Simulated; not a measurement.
# Debugging a many-body input for BaSrYNbO6 (F-43m)

Aim: the G0W0 gap of BaSrYNbO6 (F-43m). The first input has a fault.

Program: an electronic-structure code. Level of theory: G0W0 on PBE, plane waves, PAW; PAW set soft_1. Results are calculated unless marked as measured.

**1. Set-up**

The structure is cubic, space group F-43m (No. 216). The conventional cell has a = 8.505 Å, b = 8.505 Å, c = 8.505 Å, α = 90.00°, β = 90.00°, γ = 90.00°. Nearest to Ba lie 12 O at 3.01 Å. Nearest to Sr lie 12 O at 3.01 Å. Y has 6 O at 2.24 Å nearest. Nearest to Nb lie 6 O at 2.02 Å. O has 1 Nb at 2.02 Å and 1 Y at 2.24 Å and 2 Ba at 3.01 Å and 2 Sr at 3.01 Å nearest. Farther neighbours and most contacts between anions are not listed.

The cell and positions are those that the Materials Project relaxed with its own functionals (PBE, PBE+U or r2SCAN), kept fixed. Spin-orbit coupling is left out unless a step names it.

**2. First try**

input.yaml reads:

```yaml
crystal:
  lattice:
    - [0.0, 4.25246443, 4.25246443]
    - [4.25246443, 0.0, 4.25246443]
    - [4.25246443, 4.25246443, 0.0]
  atoms:
    - { symbol: Ba, position: [0.25, 0.25, 0.25] }
    - { symbol: Sr, position: [0.75, 0.75, 0.75] }
    - { symbol: "Y", position: [0.5, 0.5, 0.5] }
    - { symbol: Nb, position: [0.0, 0.0, 0.0] }
    - { symbol: O, position: [0.76289763, 0.23710237, 0.23710237] }
    - { symbol: O, position: [0.23710237, 0.76289763, 0.76289763] }
    - { symbol: O, position: [0.76289763, 0.76289763, 0.23710237] }
    - { symbol: O, position: [0.23710237, 0.23710237, 0.76289763] }
    - { symbol: O, position: [0.23710237, 0.76289763, 0.23710237] }
    - { symbol: O, position: [0.76289763, 0.23710237, 0.76289763] }
kpoints:
  mp_grid: { grid: [2, 2, 2] }
hamiltonian:
  xc: pbe
  pseudopotentials: { kind: paw, paw: { folder: soft_1 } }
scf:
  occupations: { method: fixed }
  max_iter: 3
gw:
  n_empty_bands: 162
  ecut_chi: 60
  qp_bands: [v3, c3]
  qp_kpoints: band_edges
  screening: { model: contour_deformation }
```

The run is started by

```bash
$ dft run input.yaml --threads 2 --pin off --max-ram 92160MiB --backend cuda --events-out ev --progress --plain --runs-dir out --devices 1 --max-vram 13GiB
```

Numbers of over 12 decimals in the logs are rounded to 6 here.

Log:

```text
GPUs: using 1 of 1 available (devices: 1).
Engine: dft, x86_64-unknown-linux-gnu
Pseudopotentials: kind: paw
Pseudopotential: Ba, paw, valence charge 10, recommended cutoff 420 eV (normal), soft_1/Ba.paw
Pseudopotential: Sr, paw, valence charge 10, recommended cutoff 420 eV (normal), soft_1/Sr.paw
Pseudopotential: Y, paw, valence charge 11, recommended cutoff 420 eV (normal), soft_1/Y.paw
Pseudopotential: Nb, paw, valence charge 13, recommended cutoff 420 eV (normal), soft_1/Nb.paw
Pseudopotential: O, paw, valence charge 6, recommended cutoff 420 eV (normal), soft_1/O.paw
Functional definition: PBE
  parameter kappa = 0.804
  parameter beta = 0.066725
  exchange = pbe_x(kappa = kappa, mu = beta*pi^2/3)
  correlation = pbe_c(beta = beta)
device memory: the entry about to start is reckoned to put 2.4 GiB on a device that reports 38.4 GiB free (of which the cap on the GPU budget leaves the run 13.0 GiB)
GPU FFT provider: cuFFT
GPU libraries: cuBLAS 13.8.2, cuFFT 12.4.0, cuSOLVER 12.3.4
Crystal: 10 atoms, lattice volume = 153.798 Å³
Basis set: ecut = 420 eV, 2975 PW (Γ)
Bands: 50, of which v1, the nominal top of the filled ones, is band 40 counted from 1 (39 counted from 0)
Symmetry: 24 space group operations
Space group: F-43m (ITA 216), of the structure as read, at distance tolerance 5.4e-5 Å
k-points: 3 of 8
Non-local potential: Ba, projectors of the file, l = 0: 3, l = 1: 2, l = 2: 2, l = 3: 2
Non-local potential: Sr, projectors of the file, l = 0: 3, l = 1: 2, l = 2: 2
Non-local potential: Y, projectors of the file, l = 0: 3, l = 1: 2, l = 2: 2, l = 3: 1
Non-local potential: Nb, projectors of the file, l = 0: 3, l = 1: 2, l = 2: 2, l = 3: 1
Non-local potential: O, projectors of the file, l = 0: 2, l = 1: 2, l = 2: 1
PAW form: soft (Blöchl's): semilocal exchange-correlation on the pseudo side does not see the compensation charge
PAW one-centre angular grid: Ba, 194 points (default); XC on 64 Gauss nodes
PAW one-centre angular grid: Sr, 110 points (default); XC on 64 Gauss nodes
PAW one-centre angular grid: Y, 590 points (default); XC on 64 Gauss nodes
PAW one-centre angular grid: Nb, 590 points (default); XC on 64 Gauss nodes
PAW one-centre angular grid: O, 110 points (default); XC on 64 Gauss nodes
Initial density: superposition of atomic densities (chi_scale 0.1, normalization cell, long waves kept (reshape's long-wave potential 0.00 eV rms))
Initial wavefunctions: pseudopotential atomic-orbital guess
GPU buffer pool allocated for 91125 grid points (all kernels)
GPU transforms: local potential and band sums: pruned to the plane-wave sphere, on 45×45×45
Functional: x = pbe(κ = 0.804, μ = 0.219515), c = pbe(β = 0.066725)
SCF iter   1: F=—  HF=-21317.973669 eV  |F-HF|=—  |Δ(HF+E_count)|=         —  Δρ=6.17e-2  dr2=1.22e1  ethr=3.10e-3  ⟨swp⟩=20.3  Hψ=2111  notcnv=0
preconditioner: auto → Resta (q_TF=auto, 2.447 Å⁻¹)  ε∞=4.1  [insulator: Δε(μ)=3.304 eV  Ē_g=13.768 eV  n_scr=26 (ndim 8)  ℏωp=24.3 eV  f_vac=0.000  ε∞_Penn≈4.1]
SCF iter   2: F=—  HF=-21315.287335 eV  |F-HF|=—  |Δ(HF+E_count)|=    2.69e0  Δρ=2.79e-2  dr2=1.26e0  ethr=3.10e-3  ⟨swp⟩=12.0  Hψ=1446  notcnv=0
SCF iter   3: F=—  HF=-21315.177929 eV  |F-HF|=—  |Δ(HF+E_count)|=   1.09e-1  Δρ=9.94e-3  dr2=1.44e-1  ethr=1.58e-3  ⟨swp⟩=10.7  Hψ=1148  notcnv=0
Error: did not converge after 3 iterations: dr2 = 1.44e-1 (threshold 1.00e-7), under the density mixer `msr1`, which `scf.mixing.algorithm: auto` chose by the deck's other keys (type `scf.mixing.algorithm: msr1` to keep it); at k-index 0, counted from 0 in this SCF's own list of k-points, the highest band that the last eigensolve's fill by count filled, 8.632094 eV, and the lowest that it left empty, 11.499822 eV, la [...]
```

It took 6.6 s on 1 × NVIDIA H100 80GB HBM3 (shared by 6 runs) with 2 threads of AMD EPYC 7R13 (Zen 3), shared host; peak memory 0.89 GiB.

Q: What is the fault?

The run stopped without converging, so none of its numbers is a property of the system.

The program's message: “Error: did not converge after 3 iterations: dr2 = 1.44e-1 (threshold 1.00e-7), under the density mixer `msr1`, which `scf.mixing.algorithm: auto` chose by the deck's other keys (type `scf.mixing.algor …”

The fault: too few SCF iterations. The ground state must converge before anything is built on it.

**3. A better input**

Now the one-shot GW correction: screening in the RPA, then the self-energy of the levels asked for. This step takes PAW set soft_1 files.

input.yaml: that of step 2 with these lines changed.

```diff
@@ -23,6 +23,5 @@
   occupations: { method: fixed }
-  max_iter: 3
 gw:
-  n_empty_bands: 162
-  ecut_chi: 60
+  n_empty_bands: 391
+  ecut_chi: 108
   qp_bands: [v3, c3]
```

Log:

```text
GPUs: using 1 of 1 available (devices: 1).
[...]
GPU FFT provider: cuFFT
GPU libraries: cuBLAS 13.8.2, cuFFT 12.4.0, cuSOLVER 12.3.4
Crystal: 10 atoms, lattice volume = 153.798 Å³
Basis set: ecut = 420 eV, 2975 PW (Γ)
Bands: 50, of which v1, the nominal top of the filled ones, is band 40 counted from 1 (39 counted from 0)
[... 1 set-up line left out ...]
[...]
k-points: 3 of 8
[...]
GPU buffer pool allocated for 91125 grid points (all kernels)
[...]
SCF iter   1: F=—  HF=-21317.969336 eV  |F-HF|=—  |Δ(HF+E_count)|=         —  Δρ=6.17e-2  dr2=1.22e1  ethr=3.10e-3  ⟨swp⟩=5.7  Hψ=629  notcnv=0  defer=20
[...]
SCF iter   9: F=-21315.210982 eV  HF=-21315.210982 eV  |F-HF|=5.06e-9  |Δ(HF+E_count)|=   4.95e-7  Δρ=5.22e-6  dr2=5.28e-8  ethr=1.25e-10  ⟨swp⟩=15.0  Hψ=981  notcnv=0
SCF 1 converged in 9 iterations: F = -21315.210982 eV  dr2 = 5.28e-8
[...]
0    38      8.7009   -25.5326     4.6942   -20.4001  0.7321     8.2594     8.2626  root
     0    39      8.7009   -25.5326     4.6942   -20.4001  0.7321     8.2594     8.2626  root
     0    40      8.7009   -25.5326     4.6942   -20.4001  0.7321     8.2594     8.2626  root
     0    41     11.6198   -11.2032    -4.7934   -16.9373  0.7870    12.5725    12.5604  root
     0    42     11.6198   -11.2032    -4.7934   -16.9373  0.7870    12.5725    12.5604  root
     0    43     11.6198   -11.2032    -4.7934   -16.9373  0.7870    12.5725    12.5604  root
     1    38      8.1466   -24.5975     4.6399   -19.4277  0.7317     7.6115     7.6167  root
     1    39      8.1466   -24.5975     4.6399   -19.4277  0.7317     7.6115     7.6167  root
[...]
2    40      8.6467   -25.3431     4.6568   -20.2390  0.7325     8.1959     8.1993  root
     2    41     11.6710   -11.3545    -5.0638   -17.3990  0.7840    12.6655    12.6517  root
     2    42     12.9586   -14.6812    -5.0895   -20.9817  0.7516    14.1958    14.1697  root
     2    43     12.9586   -14.6812    -5.0895   -20.9817  0.7516    14.1958    14.1697  root
[key lines of the parts left out:]
SCF converged after 9 iterations
Free energy (F): -21315.210982 eV
Fermi energy:    8.700875 eV
```

The job ended after 9.5 s (1 × NVIDIA H100 80GB HBM3 (shared by 6 runs) with 2 threads; peak memory 1.2 GiB).

Numbers from this step:

```yaml
bands_summed: 431
rpa_eps_infinity_on_this_mesh_eigenvalues: 5.134, 5.134, 5.134
plane_waves_in_the_screening_matrix: 387
q_points_in_the_mesh: 8
g0w0_gap_on_the_mesh: 4.298 eV
k_of_the_valence_top: 0, 0, 0
k_of_the_conduction_bottom: 0, 0, 0
starting_gap_on_the_mesh: 2.919 eV
z_at_the_valence_top: 0.7321
z_at_the_conduction_bottom: 0.7870
least_direct_g0w0_gap_on_the_computed_points: 4.298 eV
```

The gap on the mesh goes from 2.92 eV to 4.30 eV, a correction of +1.38 eV. Between the two edge states, bare exchange in place of the xc potential would open the gap by 10.87 eV, and correlation takes back 9.49 eV.

**4. Summary of results**

* first try: not converged after 6.6 s
* better run: G0W0 gap on the mesh 4.30 eV (2×2×2 mesh, 391 empty bands, screening to 108 eV, PAW set soft_1 files)

What this shows: The second run differs in: empty bands, screening cutoff (eV) and iteration cap. Bands and cutoff are finite, so the gap is not at the basis limit. The miss can reach some tenths of an eV and take either sign; the mesh is an error of its own. The 2×2×2 mesh is coarse for this cell (its supercell is 12 Å along the shortest edge). The RPA ε∞ on it, from the PBE start, is 5.13; such meshes misread the long-range screening, most where the gap is narrow. The many-body steps are scalar-relativistic: spin-orbit coupling is not in them.

[Paths, hosts, dates, memory and timing lines, banners, echoed tables and standing remarks are left out of the program output.]

[Logs are printed without paths, hosts, clocks, repeated set-up lines and the standing remarks that a program may print on its own settings, such as how far it seeks lower states.]

[Runs of the session that timed out or met a known fault of the program may be left out.]

[Cells called generated may have been cut or substituted from an entry of the Crystallography Open Database or the Materials Project.]

[Hosts, paths, dates, database ids (printed as entryN), source tags and the programs' standing remarks are cut or masked in the printed files.]
